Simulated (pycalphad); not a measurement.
Source of the numbers: pycalphad with the COST 507 light-alloy database (1999); pressure 1 atm. The data set is of 1999 and partly superseded. Amounts are mole fractions of atoms.

**Question.** Give the equilibrium state of Al-8.78Ti (at.%) at 702 °C.

**Answer.** 
```
T = 975.00 K, P = 101325 Pa, N = 1 mol of atoms
G = -50454 J/mol, H = 13820 J/mol, S = 65.92 J/(mol K)  (SER reference)
chemical potentials (J/mol): Al -40853, Ti -150200
phase             fraction      x(Al)      x(Ti)
LIQUID              0.6517     0.9989     0.0011
AL3M_D022           0.3483     0.7500     0.2500
```

**Question.** Give the equilibrium state of Al-8.78Ti (at.%) at 527 °C.

**Answer.** fcc, fraction 0.657, with 0.32 Ti at.%; AL3M_D022, fraction 0.343, with 25.0 Ti at.%.

Database names, with the compositions (at.%) that they take in these runs: AL3M_D022: Al 75 Ti 25.
